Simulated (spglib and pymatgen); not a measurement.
Simulated powder pattern, Cu Kα, λ = 1.54184 Å (kinematic, ideal powder, no thermal factors, no anomalous dispersion; the 14 strongest lines at most, above 1 %, up to 2θ = 90°):

```json
[
 {"2θ (°)": "13.14", "I/Imax (%)": "20"},
 {"2θ (°)": "20.78", "I/Imax (%)": "40"},
 {"2θ (°)": "29.52", "I/Imax (%)": "35"},
 {"2θ (°)": "33.85", "I/Imax (%)": "38"},
 {"2θ (°)": "33.98", "I/Imax (%)": "24"},
 {"2θ (°)": "33.98", "I/Imax (%)": "100"},
 {"2θ (°)": "35.29", "I/Imax (%)": "11"},
 {"2θ (°)": "40.06", "I/Imax (%)": "14"},
 {"2θ (°)": "42.28", "I/Imax (%)": "11"},
 {"2θ (°)": "44.66", "I/Imax (%)": "21"},
 {"2θ (°)": "49.72", "I/Imax (%)": "28"},
 {"2θ (°)": "56.36", "I/Imax (%)": "21"},
 {"2θ (°)": "58.12", "I/Imax (%)": "18"},
 {"2θ (°)": "60.01", "I/Imax (%)": "22"}
]
```

Q: Which structure gives this pattern?
A. Fe2BO4, Pnma (No. 62), a = 9.4852 Å, b = 3.1745 Å, c = 9.5773 Å, α = β = γ = 90.00°
B. Fe2B2O5, P-1 (No. 2), a = 3.2118 Å, b = 6.1798 Å, c = 9.3022 Å, α = 104.31°, β = 90.26°, γ = 91.56°
C. FePO4, P3₁21 (No. 152), a = b = 5.0492 Å, c = 11.2724 Å, α = β = 90.00°, γ = 120.00°
D. La(BO2)3, C2/c (No. 15), a = 9.9408 Å, b = 8.1807 Å, c = 6.4899 Å, α = γ = 90.00°, β = 126.98°

A: A, Fe2BO4, Pnma (No. 62), a = 9.4852 Å, b = 3.1745 Å, c = 9.5773 Å, α = β = γ = 90.00°

Other candidates: FePO4, DFT-relaxed, Materials Project mp-19109; La(BO2)3, DFT-relaxed, Materials Project mp-4658; Fe2B2O5, DFT-relaxed, Materials Project mp-19333.

The structure is the DFT-relaxed one (GGA, GGA+U or r2SCAN) of Materials Project entry mp-20302. (spglib and pymatgen; tolerance 0.01 Å.)
